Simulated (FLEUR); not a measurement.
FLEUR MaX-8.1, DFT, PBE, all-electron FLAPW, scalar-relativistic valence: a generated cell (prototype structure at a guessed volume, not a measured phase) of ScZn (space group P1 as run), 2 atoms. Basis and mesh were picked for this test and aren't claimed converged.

```yaml
cell: 3.44, 3.44, 3.44 Å; 90, 90, 90°
task: ground state
k mesh: 6×6×6
jspins: 1
itmax: 100
minDistance: 0.0001 me/bohr^3
fermiSmearingEnergy: 0.004 Hartree
k-points after symmetry: 112
basis_functions: 251
bands: 18
symmetry_operations: 1
Kmax (1/bohr): 3.7
```

Settings of this run: imix = straight, alpha = 0.2, maxIterBroyd = 15, precondParam = 0; 4 ranks.

```
iteration  distance (me/bohr^3)
---------  --------------------
1                    8.45507788
2                    3.08557195
3                    2.44328163
4                    1.94684770
5                    1.53152485
6                    1.20002993
7                    0.94081644
8                    0.73949117
9                    0.58314470
10                   0.46136135
11                   0.36610194
12                   0.29126085
13                   0.23222050
14                   0.18547769
…                             …
25                   0.01653929
26                   0.01330740
27                   0.01070924
28                   0.00862049
29                   0.00694037
30                   0.00558882
31                   0.00450136
32                   0.00362621
…                             …
42                   0.00042206
43                   0.00034077
44                   0.00027519
45                   0.00022228
46                   0.00017958
47                   0.00014511
48                   0.00011728
49                   0.00009481
```

It converged after 49 iterations.

The cycle is slow. Which setting should be changed?

Several could match; the one computed here: imix = Anderson (default) (13 iterations), all else kept. With more settings changed, the fewest of all runs of this system: imix = Anderson (default), alpha = 0.5 (10). The change moves the result by: energy under 0.001 meV/atom. Counts are of single runs.
